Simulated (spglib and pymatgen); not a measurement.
The cell below is in an arbitrary setting: basis, origin, orientation and order of atoms are not standard.

```xyz
28
Lattice="9.6754 0.0000 10.8341 0.0000 8.9023 0.0000 2.9841 -4.4511 10.8341" Properties=species:S:1:pos:R:3 pbc="T T T"
Al     6.4867    -1.9605    11.3018
Al     3.8077     6.9418     6.2249
Al     1.1479     2.4907     2.0852
Al     9.1466     2.4907    15.4415
Eu     5.1472     0.2126     8.7634
Eu    11.3104     4.5409    17.6397
Eu     6.6393     0.2651    14.1804
Eu     8.6594     0.4405    10.7211
Eu     5.1472     4.7688     8.7634
Eu     6.6393     4.7162    14.1804
Eu     8.6594     4.5409    10.7211
Eu    11.3104     0.4405    17.6397
Na     4.4887     2.4907    11.5835
Na     8.7898    -1.9604    16.7773
Na     9.9849    -0.2085    14.1804
Na     9.9849     5.1898    14.1804
P      5.0119     5.0955    11.7048
P      7.2945     2.4907     8.7027
P      5.0119    -0.1141    11.7048
P      8.3048    -1.9605    12.7741
P      8.4506     2.4907    13.0872
P      8.2666     0.6443    16.6560
P      2.9118    -1.9604     8.5185
P      7.3826     6.9418     9.0082
P      1.9896     6.9418     4.7526
P      3.0000     2.4907     8.8240
P      1.8438     2.4907     4.4395
P      8.2666     4.3370    16.6560
```

Problem. What is the symmetry of this crystal? Give space group, standard cell and sites.

Solution. Monoclinic, point group 2/m, Pearson symbol mS56; the primitive cell holds 28 atoms. Sites, in one of the equivalent choices of origin:

Space group C2/m (No. 12); a = 13.383 Å, b = 8.902 Å, c = 11.451 Å, α = 90.00°, β = 108.89°, γ = 90.00°

```csv
atom,site,symmetry,x,y,z
Na,4h,2,0.5000,0.1968,0.5000
Na,4i,m,0.0229,0.5000,0.2603
Eu,8j,1,0.3125,0.2697,0.1807
Eu,4g,2,0.0000,0.2441,0.0000
Eu,4f,-1,0.2500,0.2500,0.5000
Al,4i,m,0.0304,0.0000,0.3836
Al,4i,m,0.1650,0.0000,0.2343
P,8j,1,0.0651,0.2074,0.2715
P,4i,m,0.1426,0.0000,0.6009
P,4i,m,0.1733,0.0000,0.0226
P,4i,m,0.3385,0.0000,0.3702
P,4i,m,0.3411,0.0000,0.0056
```

The structure is the DFT-relaxed one (GGA, GGA+U or r2SCAN) of Materials Project entry mp-1193394. Worked out with spglib and pymatgen to 0.01 Å.
